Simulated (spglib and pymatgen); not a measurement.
Space group Pnma (No. 62); a = 10.055 Å, b = 11.701 Å, c = 14.847 Å, α = β = γ = 90.00°

```csv
atom,site,symmetry,x,y,z
Cs,4c,.m.,0.0877,0.7500,0.4540
Cs,8d,1,0.0824,0.5149,0.1725
Co,4c,.m.,0.3132,0.2500,0.3936
I,4c,.m.,0.0297,0.2500,0.0118
I,8d,1,0.1906,0.0627,0.4347
I,4c,.m.,0.1668,0.2500,0.7375
I,4c,.m.,0.3613,0.2500,0.2224
```

Question: Which lines does a powder of this crystal give with neutron radiation (λ = 1.5401 Å)?

Answer: Simulated powder pattern, neutron, λ = 1.5401 Å (kinematic, ideal powder, no thermal factors, coherent scattering alone; the 30 strongest lines at most, above 1 %, up to 2θ = 90°):

| 2θ (°) | d (Å) | I/Imax (%) | hkl |
|---|---|---|---|
| 24.07 | 3.693 | 100 | (221) |
| 25.15 | 3.537 | 49 | (123) |
| 25.19 | 3.532 | 31 | (131) |
| 25.22 | 3.527 | 36 | (203) |
| 25.55 | 3.482 | 58 | (104) |
| 26.25 | 3.392 | 63 | (222) |
| 27.25 | 3.269 | 18 | (301) |
| 28.31 | 3.149 | 21 | (311) |
| 28.45 | 3.134 | 33 | (024) |
| 30.53 | 2.925 | 48 | (040) |
| 33.04 | 2.708 | 21 | (322) |
| 38.04 | 2.363 | 15 | (035) |
| 40.22 | 2.240 | 15 | (144) |
| 40.59 | 2.220 | 19 | (206) |
| 43.51 | 2.078 | 20 | (325) |
| 46.41 | 1.954 | 22 | (207) |
| 46.52 | 1.950 | 19 | (060)+(253) |
| 47.95 | 1.895 | 16 | (344) |
| 48.06 | 1.891 | 22 | (441) |
| 48.19 | 1.886 | 36 | (521)+(062) |
| 49.97 | 1.823 | 41 | (425) |
| 51.61 | 1.769 | 17 | (028) |
| 53.64 | 1.707 | 18 | (263) |
| 56.57 | 1.625 | 26 | (247) |
| 58.56 | 1.574 | 19 | (622) |
| 66.16 | 1.411 | 14 | (554) |
| 75.37 | 1.260 | 15 | (481) |
| 75.44 | 1.259 | 15 | (458)+(290) |
| 76.22 | 1.248 | 19 | (743)+(368) |
| 78.54 | 1.217 | 18 | (1 4 11)+(628) |

Structure: Materials Project mp-569323, relaxed with DFT. Worked out with spglib and pymatgen to 0.01 Å.
